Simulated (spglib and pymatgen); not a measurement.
## TePtSe in P3m1

```cif
data_PtSeTe
_chemical_formula_sum 'Te1 Pt1 Se1'
_space_group_name_H-M_alt 'P3m1'
_space_group_IT_number 156
_space_group_name_Hall 'P 3 -2"'
_cell_length_a 3.90767
_cell_length_b 3.90767
_cell_length_c 5.34241
_cell_angle_alpha 90.000
_cell_angle_beta 90.000
_cell_angle_gamma 120.000
loop_
_atom_site_label
_atom_site_type_symbol
_atom_site_symmetry_multiplicity
_atom_site_Wyckoff_symbol
_atom_site_fract_x
_atom_site_fract_y
_atom_site_fract_z
_atom_site_occupancy
Te1 Te 1 a 0.00000 0.00000 0.25261 1
Pt1 Pt 1 b 0.33333 0.66667 0.99249 1
Se1 Se 1 c 0.66667 0.33333 0.75490 1
```

Task: Do the factor-group analysis of the Γ-point phonons.

Result: Point group 3m, 3 atoms in the primitive cell, 9 modes. Γ = 3A1 + 3E. Acoustic: A1 + E. IR active: 2A1 + 2E. Raman active: 2A1 + 2E. Silent: none. (Labels as in phonopy's character tables, standard setting.)

The structure is the DFT-relaxed one (GGA, GGA+U or r2SCAN) of Materials Project entry mp-1217257. By spglib and pymatgen, symprec 0.01 Å.
